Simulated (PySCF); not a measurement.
Gas-phase reaction: 3 (CH3)2NH ⇌ 3 NH3 + 2 C3H6 (cyclic)

Method: PySCF energies plus ideal-gas RRHO corrections (1 bar). † marks an energy on the PBE0/def2-TZVP geometry and frequencies; other levels use their own. MP2 and CCSD(T) freeze the core. 6-31G* has spherical d functions here. All species are closed-shell singlets. B3LYP is the form with VWN-RPA correlation. MP2 isn't extrapolated to the basis-set limit; its ΔH°(298 K) is 54.9 kJ in def2-SVP and 9.7 kJ in def2-TZVPP. CCSD(T) isn't extrapolated to the basis-set limit; its ΔH°(298 K) is 73.5 kJ in def2-SVP and 26.3 kJ in def2-TZVPP. The harmonic model lacks anharmonicity and excited electronic states, which grow with temperature; levels with a mode under 35 cm⁻¹ are left out. Internal rotation in (CH3)2NH is treated as a harmonic vibration of one conformer, which makes the entropy rough.

ΔH° and ΔS° at 298 K: B3LYP/6-31G* 123 kJ, 239 J/K; CCSD(T)/def2-SVP† 74 kJ, 237 J/K; HF/def2-TZVP† 42 kJ, 237 J/K; MP2/def2-SVP† 55 kJ, 237 J/K.

Question: With the heat capacities included, give log10 K (1 bar) at 500, 600, 1600, 1800, 2500 K from B3LYP/6-31G*, CCSD(T)/def2-SVP†, HF/def2-TZVP†, MP2/def2-SVP†.

Answer: 
```
T (K)  B3LYP/6-31G*  CCSD(T)/def2-SVP†  HF/def2-TZVP†  MP2/def2-SVP†
-----  ------------  -----------------  -------------  -------------
500            -0.3                4.8            8.0            6.7
600             1.9                6.1            8.8            7.7
1600            8.4                9.9           10.9           10.5
1800            8.7               10.0           10.9           10.6
2500            9.4               10.3           10.9           10.7
```
